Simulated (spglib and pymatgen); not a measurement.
```cif
data_B8Ho2Rh8
_chemical_formula_sum 'Ho2 B8 Rh8'
_space_group_name_H-M_alt 'P42/nmc :1'
_space_group_IT_number 137
_space_group_name_Hall 'P 4n 2n -1n'
_cell_length_a 5.33444
_cell_length_b 5.33444
_cell_length_c 7.44252
_cell_angle_alpha 90.000
_cell_angle_beta 90.000
_cell_angle_gamma 90.000
loop_
_space_group_symop_operation_xyz
  'x, y, z'
  '-y+1/2, x+1/2, z+1/2'
  '-x, -y, z'
  'y+1/2, -x+1/2, z+1/2'
  'x+1/2, -y+1/2, -z+1/2'
  '-y, -x, -z'
  '-x+1/2, y+1/2, -z+1/2'
  'y, x, -z'
  '-x+1/2, -y+1/2, -z+1/2'
  'y, -x, -z'
  'x+1/2, y+1/2, -z+1/2'
  '-y, x, -z'
  '-x, y, z'
  'y+1/2, x+1/2, z+1/2'
  'x, -y, z'
  '-y+1/2, -x+1/2, z+1/2'
loop_
_atom_site_label
_atom_site_type_symbol
_atom_site_symmetry_multiplicity
_atom_site_Wyckoff_symbol
_atom_site_fract_x
_atom_site_fract_y
_atom_site_fract_z
_atom_site_occupancy
Ho1 Ho 2 a 0.00000 0.00000 0.00000 1
B1 B 8 g 0.33059 0.00000 0.34913 1
Rh1 Rh 8 g 0.00000 0.24888 0.35538 1
```

Decompose the zone-centre vibrations into irreducible representations and say which are IR or Raman active.

Point group 4/mmm, 18 atoms in the primitive cell, 54 modes. Γ = 4A1g + 2A2g + 5B1g + 2B2g + 7Eg + 2A1u + 5A2u + 2B1u + 4B2u + 7Eu. Acoustic: A2u + Eu. IR active: 4A2u + 6Eu. Raman active: 4A1g + 5B1g + 2B2g + 7Eg. Silent: 2A2g + 2A1u + 2B1u + 4B2u. (Labels as in phonopy's character tables, standard setting.)

The structure is the DFT-relaxed one (GGA, GGA+U or r2SCAN) of Materials Project entry mp-1189784. Worked out with spglib and pymatgen to 0.01 Å.
